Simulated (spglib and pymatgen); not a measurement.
**Fe₃P in I-4**

Space group I-4 (No. 82); a = b = 9.0992 Å, c = 4.3893 Å, α = β = γ = 90.00°

```csv
atom,site,symmetry,x,y,z
Fe,8g,1,0.1384,0.4731,0.0019
Fe,8g,1,0.3291,0.2830,0.2393
Fe,8g,1,0.0817,0.1032,0.2612
P,8g,1,0.2938,0.0425,0.0033
```

Q: Generate every atomic position in the conventional cell.

A: 32 atoms, in fractional coordinates:

```
atom       x       y       z
----  ------  ------  ------
Fe    0.0269  0.6384  0.4981
Fe    0.1384  0.4731  0.0019
Fe    0.3616  0.0269  0.5019
Fe    0.4731  0.8616  0.9981
Fe    0.5269  0.1384  0.9981
Fe    0.6384  0.9731  0.5019
Fe    0.8616  0.5269  0.0019
Fe    0.9731  0.3616  0.4981
Fe    0.1709  0.2170  0.7393
Fe    0.2170  0.8291  0.2607
Fe    0.2830  0.6709  0.7607
Fe    0.3291  0.2830  0.2393
Fe    0.6709  0.7170  0.2393
Fe    0.7170  0.3291  0.7607
Fe    0.7830  0.1709  0.2607
Fe    0.8291  0.7830  0.7393
Fe    0.0817  0.1032  0.2612
Fe    0.1032  0.9183  0.7388
Fe    0.3968  0.5817  0.2388
Fe    0.4183  0.3968  0.7612
Fe    0.5817  0.6032  0.7612
Fe    0.6032  0.4183  0.2388
Fe    0.8968  0.0817  0.7388
Fe    0.9183  0.8968  0.2612
P     0.0425  0.7062  0.9967
P     0.2062  0.4575  0.5033
P     0.2938  0.0425  0.0033
P     0.4575  0.7938  0.4967
P     0.5425  0.2062  0.4967
P     0.7062  0.9575  0.0033
P     0.7938  0.5425  0.5033
P     0.9575  0.2938  0.9967
```

Coordinates from mp-18708 of the Materials Project (computed, not measured). Analysis: spglib and pymatgen, 0.01 Å.
